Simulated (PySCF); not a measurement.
ZrOBr, SMILES [O]=[Zr][Br] (connectivity only; charge and spin as stated), neutral, multiplicity 2. Coordinates come from a PBE-D3(BJ)/def2-TZVP optimisation. The spin state was assumed, not searched. The def2 effective core potentials stand for the cores of Zr; spin–orbit coupling is left out.

Computed with PySCF with PBE-D3(BJ)/def2-TZVP.

Harmonic wavenumbers (cm⁻¹): 156, 278, 943. Rotational constants (GHz): 14.97, 1.588, 1.436; symmetry number 1.

Work out the zero-point energy and the ideal-gas rigid-rotor harmonic-oscillator thermochemistry at 298.15 K and 1 atm.

ZPE = ½ Σ hcν = ½ × 1377 cm⁻¹ = 1.97 kcal/mol. H − E(el) = 5.05 kcal/mol. Entropy in cal/(mol K): translation 41.59, rotation 26.65, vibration 4.26, spin 1.38, total 73.87. G − E(el) = -16.98 kcal/mol. Cp = 12.00 cal/(mol K).
